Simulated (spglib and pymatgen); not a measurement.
NdO$_{2}$: a form to analyse

```cif
data_Nd4O8
_chemical_formula_sum 'Nd4 O8'
_space_group_name_H-M_alt 'C2/m'
_space_group_IT_number 12
_space_group_name_Hall '-C 2y'
_cell_length_a 6.71071
_cell_length_b 4.03283
_cell_length_c 6.50900
_cell_angle_alpha 90.000
_cell_angle_beta 97.869
_cell_angle_gamma 90.000
loop_
_space_group_symop_operation_xyz
  'x, y, z'
  '-x, -y, -z'
  '-x, y, -z'
  'x, -y, z'
  'x+1/2, y+1/2, z'
  '-x+1/2, -y+1/2, -z'
  '-x+1/2, y+1/2, -z'
  'x+1/2, -y+1/2, z'
loop_
_atom_site_label
_atom_site_type_symbol
_atom_site_symmetry_multiplicity
_atom_site_Wyckoff_symbol
_atom_site_fract_x
_atom_site_fract_y
_atom_site_fract_z
_atom_site_occupancy
Nd1 Nd 4 i 0.19849 0.00000 0.23121 1
O1 O 4 i 0.34766 0.50000 0.14167 1
O2 O 4 i 0.42198 0.00000 0.57207 1
```

Problem. List the strongest reflections for Fe Kα radiation (λ = 1.93735 Å).

Solution. Simulated powder pattern, Fe Kα, λ = 1.93735 Å (kinematic, ideal powder, no thermal factors, no anomalous dispersion; the 30 strongest lines at most, above 1 %, up to 2θ = 90°):

```csv
2θ (°),d (Å),I/Imax (%),hkl
32.63,3.448,9.1,(110)
33.89,3.324,31,(200)
34.97,3.224,41,(002)
36.00,3.134,100,(-1 1 1)+(-2 0 1)
38.28,2.955,34,(111)
40.45,2.802,18,(201)
45.77,2.491,15,(-2 0 2)
50.39,2.276,11,(112)
53.02,2.170,11,(202)
53.58,2.149,3.3,(003)
57.42,2.016,18,(020)
59.84,1.942,19,(310)
60.45,1.924,13,(-3 1 1)+(021)
61.85,1.885,25,(-1 1 3)
65.08,1.801,3.9,(311)
66.43,1.768,11,(113)
66.81,1.759,8.7,(-3 1 2)
68.37,1.724,9.0,(220)
69.03,1.710,13,(022)
69.40,1.702,4.9,(203)
71.14,1.665,4.9,(-4 0 1)
72.58,1.637,6.7,(221)
73.87,1.612,3.7,(004)
75.53,1.582,9.3,(312)
76.35,1.567,7.3,(-2 2 2)
76.86,1.559,4.4,(401)
78.23,1.535,6.7,(-3 1 3)
78.24,1.535,5.3,(-2 0 4)
81.95,1.477,6.3,(222)
86.67,1.412,4.1,(-4 0 3)
```

The structure is the DFT-relaxed one (GGA, GGA+U or r2SCAN) of Materials Project entry mp-31049. Analysis: spglib and pymatgen, 0.01 Å.
